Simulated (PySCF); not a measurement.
The group X on CF3-X is varied. Gas-phase values, no solvent. Strings in code marks are SMILES.

The dipole moment from two functionals at the same geometries (B3LYP-D3(BJ)/def2-TZVP), both in PySCF: PBE-D3(BJ)/def2-TZVP and ωB97X-D3(BJ)/def2-TZVP. 

```
species                        ωB97X-D3(BJ)/def2-TZVP (D)
-----------------------------  --------------------------
X = fluoro (`FC(F)(F)F`)                             0.00
X = chloro (`C(Cl)(F)(F)F`)                          0.39
X = bromo                                            0.43
X = iodo (`FC(F)(F)I`)                               0.89
X = hydroxy                                          2.03
X = selanyl (`FC([SeH])(F)F`)                        1.47
```

Question: What does PBE-D3(BJ)/def2-TZVP give for each?

Answer: 
- X = fluoro (`FC(F)(F)F`): 0.00
- X = chloro (`C(Cl)(F)(F)F`): 0.27
- X = bromo: 0.25
- X = iodo (`FC(F)(F)I`): 0.59
- X = hydroxy: 1.96
- X = selanyl (`FC([SeH])(F)F`): 1.23
Over these rows, drawn at random from the members with no instability flagged (it was tested for open shells, ions and some series alone), PBE minus ωB97X-D3(BJ): mean -0.15 D, from -0.30 D to 0.00 D.
